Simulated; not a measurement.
# Co–Cl bond length (Å) in related cells

A. CoCl2 (R-3m), parallel moments
B. CoH4(ClO)2 (C2/m), parallel moments

Computed with an electronic-structure code (plane waves, PAW), the program's default PAW set. Each column's cells are at rest at that level. Cells are local rest points, mostly with their start's symmetry. The d electrons get no Hubbard U. Atoms count as bonded under 1.18 times the sum of their covalent radii (1.35 for H and a metal); two metal atoms count in their first shell alone, and not where both have two or more other neighbours (but for close pairs of Ga, In, Hg or Tl). Mean, with the range where bonds differ.

```
cell              PBE+D3(BJ)  r2SCAN+D4 (own geometry)
----  ----------------------  ------------------------
A                      2.420                     2.431
B     2.465 (2.461 to 2.469)    2.460 (2.454 to 2.466)
```

With PBE+D3(BJ) the value of B exceeds that of A by 0.045 Å. With r2SCAN+D4 (own geometry) the value of B exceeds that of A by 0.029 Å.

The program is an electronic-structure code.
